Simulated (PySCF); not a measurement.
Gas-phase reaction: 5 SiHCl + 2 F ⇌ SiCl₂F₂ + 2 SiH + H₃SiSiCl₃

Computed with PySCF and rigid-rotor harmonic-oscillator thermochemistry at 1 bar. † marks an energy on the PBE0/def2-TZVP geometry and frequencies; other levels use their own. Open shells (unrestricted): F (multiplicity 2), SiH (multiplicity 2); the rest are closed-shell singlets. Spin-orbit splitting is ignored; it lowers the true energy and changes the entropy of F, SiH. SiHCl, H₃SiSiCl₃: computed as isolated molecules; such fragments, hydroxides, amides, oligomers or adducts are transient or little studied in the gas.

ωB97X-V/def2-TZVP† gives ΔH°(298 K) = -1304 kJ.

Question: What do PBE/def2-SVP, M06-2X/def2-TZVP†, BLYP/def2-TZVP† give?

Answer: PBE/def2-SVP: -1256 kJ; M06-2X/def2-TZVP†: -1265 kJ; BLYP/def2-TZVP†: -1175 kJ. For scale, ΔH°(298 K) is -1304 kJ at this level, -1246 kJ at ωB97M-V/def2-TZVP†, and runs from -1453 to -928 kJ over the 19 levels computed.
